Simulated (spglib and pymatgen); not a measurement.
## Cu3Mo2O9: one structure

This cell was written in a non-standard basis with a shifted origin.

```
CELL_PARAMETERS angstrom
      7.43042     0.00000     0.00000
      3.29628    10.61130     7.29269
      7.57733     3.47970     7.29269
ATOMIC_POSITIONS crystal
  Cu 0.22542 0.71401 0.98313
  Cu 0.47982 0.35961 0.77623
  Cu 0.15302 0.39691 0.47593
  Cu 0.24582 0.30041 0.21933
  Cu 0.99142 0.65481 0.42623
  Cu 0.31822 0.61751 0.72653
  Mo 0.56152 0.22401 0.56953
  Mo 0.90972 0.79041 0.63293
  Mo 0.75812 0.17331 0.14413
  Mo 0.71312 0.84111 0.05833
  O  0.10272 0.33831 0.92573
  O  0.46182 0.61731 0.00963
  O  0.05162 0.69361 0.75503
  O  0.86192 0.20421 0.91113
  O  0.54652 0.90361 0.53713
  O  0.52992 0.49741 0.77633
  O  0.52932 0.25881 0.19103
  O  0.92472 0.11081 0.66533
  O  0.60932 0.81021 0.29133
  O  0.00942 0.39711 0.19283
  O  0.41962 0.32081 0.44743
  O  0.09002 0.04611 0.35903
  O  0.94192 0.75561 0.01143
  O  0.36852 0.67611 0.27673
  O  0.94132 0.51701 0.42613
  O  0.38122 0.96831 0.84343
  O  0.43572 0.21741 0.78363
  O  0.03552 0.79701 0.41883
```

Question: Find the space group, the conventional cell and the occupied Wyckoff positions.

Answer: Triclinic, point group -1, Pearson symbol aP28; the primitive cell holds 28 atoms. Sites, in one of the equivalent choices of origin:

Space group P-1 (No. 2); a = 7.430 Å, b = 7.796 Å, c = 8.082 Å, α = 66.35°, β = 88.96°, γ = 66.17°

```csv
atom,site,symmetry,x,y,z
Cu,2i,1,0.1283,0.2932,0.9113
Cu,2i,1,0.0808,0.6476,0.4726
Cu,2i,1,0.2921,0.3897,0.2644
Mo,2i,1,0.7942,0.2168,0.1851
Mo,2i,1,0.5654,0.1661,0.7090
O,2i,1,0.0306,0.5098,0.3347
O,2i,1,0.1346,0.6101,0.0185
O,2i,1,0.1122,0.0389,0.7967
O,2i,1,0.8825,0.2102,0.3926
O,2i,1,0.4362,0.1970,0.5069
O,2i,1,0.3835,0.2516,0.8414
O,2i,1,0.3084,0.6689,0.3444
O,2i,1,0.5302,0.3136,0.1598
O,2i,1,0.2532,0.1036,0.1677
```

The structure is the DFT-relaxed one (GGA, GGA+U or r2SCAN) of Materials Project entry mp-1193763. By spglib and pymatgen, symprec 0.01 Å.
